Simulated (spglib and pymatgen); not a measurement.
**InSn2I5 in I4/mcm**

Space group I4/mcm (No. 140); a = 8.9220 Å, b = 8.9220 Å, c = 15.6535 Å, α = 90.00°, β = 90.00°, γ = 90.00°

| atom | site | symmetry | x | y | z |
|---|---|---|---|---|---|
| In | 4a | 422 | 0.0000 | 0.0000 | 0.2500 |
| Sn | 8h | m.2m | 0.1717 | 0.3283 | 0.0000 |
| I | 4c | 4/m.. | 0.0000 | 0.0000 | 0.0000 |
| I | 16l | ..m | 0.3406 | 0.1594 | 0.1379 |

All I atoms are moved by 0.15 Å along [001], the rest is kept.

What space group results, and how do the sites split?

Tetragonal, point group 4mm (order 8, from 16), Pearson symbol tI32. Geometry alone; nothing is said of energy. Sites in one of the equivalent settings:

Space group I4cm (No. 108); a = b = 8.9220 Å, c = 15.6535 Å, α = β = γ = 90.00°

```
atom  site  symmetry       x       y       z
----  ----  --------  ------  ------  ------
In      4a       4..  0.0000  0.0000  0.2500
Sn      8c       ..m  0.1717  0.3283  0.0000
I       4a       4..  0.0000  0.0000  0.0096
I       8c       ..m  0.1594  0.3406  0.3717
I       8c       ..m  0.3406  0.1594  0.1475
```

Structure: Materials Project mp-23417, relaxed with DFT. (spglib and pymatgen; tolerance 0.01 Å.)
